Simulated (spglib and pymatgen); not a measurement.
**TcBr3 in P6₃/mcm**

Space group P6₃/mcm (No. 193); a = b = 6.660 Å, c = 6.294 Å, α = β = 90.00°, γ = 120.00°

```tsv
atom	site	symmetry	x	y	z
Tc	2b	-3.m	0.0000	0.0000	0.0000
Br	6g	m2m	0.2998	0.2998	0.2500
```

Task: What layers does a cut along (101) meet, and what is the surface unit cell?

Result: Surface mesh 6.660 Å × 9.164 Å, angle 111.3°, area 56.86 Å². The stacking repeats (up to a lateral shift) every 4.252 Å. Layers (atoms within 0.1 Å grouped), per mesh:

| layer | height (Å) | atoms | gap to next (Å) |
|---|---|---|---|
| 1 | 0.00 | Br | 0.85 |
| 2 | 0.85 | Br | 0.21 |
| 3 | 1.06 | Tc | 0.21 |
| 4 | 1.27 | Br | 0.85 |
| 5 | 2.13 | Br | 0.85 |
| 6 | 2.98 | Br | 0.21 |
| 7 | 3.19 | Tc | 0.21 |
| 8 | 3.40 | Br | 0.85 |

Coordinates from mp-1205299 of the Materials Project (computed, not measured). Analysis: spglib and pymatgen, 0.01 Å.
